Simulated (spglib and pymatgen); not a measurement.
Er4Ge6Ir7 in Im-3m

Space group Im-3m (No. 229); a = b = c = 8.3124 Å, α = β = γ = 90.00°

| atom | site | symmetry | x | y | z |
|---|---|---|---|---|---|
| Er | 8c | .-3m | 0.2500 | 0.2500 | 0.2500 |
| Ge | 12e | 4m.m | 0.0000 | 0.0000 | 0.3179 |
| Ir | 12d | -4m.2 | 0.0000 | 0.2500 | 0.5000 |
| Ir | 2a | m-3m | 0.0000 | 0.0000 | 0.0000 |

Task: Do the factor-group analysis of the Γ-point phonons.

Result: Point group m-3m, 17 atoms in the primitive cell, 51 modes. Γ = A1g + A2g + 2Eg + 2T1g + 2T2g + A2u + Eu + 7T1u + 3T2u. Acoustic: T1u. IR active: 6T1u. Raman active: A1g + 2Eg + 2T2g. Silent: A2g + 2T1g + A2u + Eu + 3T2u. (Labels as in phonopy's character tables, standard setting.)

Task: Which tensor components does the point group allow?

Result: 
```
Property                                                                                Value
------------------------  -------------------------------------------------------------------
Point group                                                                              m-3m
Centre of inversion                                                                       yes
Chiral (Sohncke) group                                                                     no
Spontaneous polarisation                                                            forbidden
Dielectric tensor                                       1 independent; non-zero ε11, ε22, ε33
Piezoelectric tensor                                                                 all zero
Elastic tensor            3 independent; non-zero C11, C12, C13, C22, C23, C33, C44, C55, C66
```

(Cartesian frame: a along x, b in the xy plane; Voigt indices.)

Structure: Materials Project mp-1189162, relaxed with DFT. (spglib and pymatgen; tolerance 0.01 Å.)
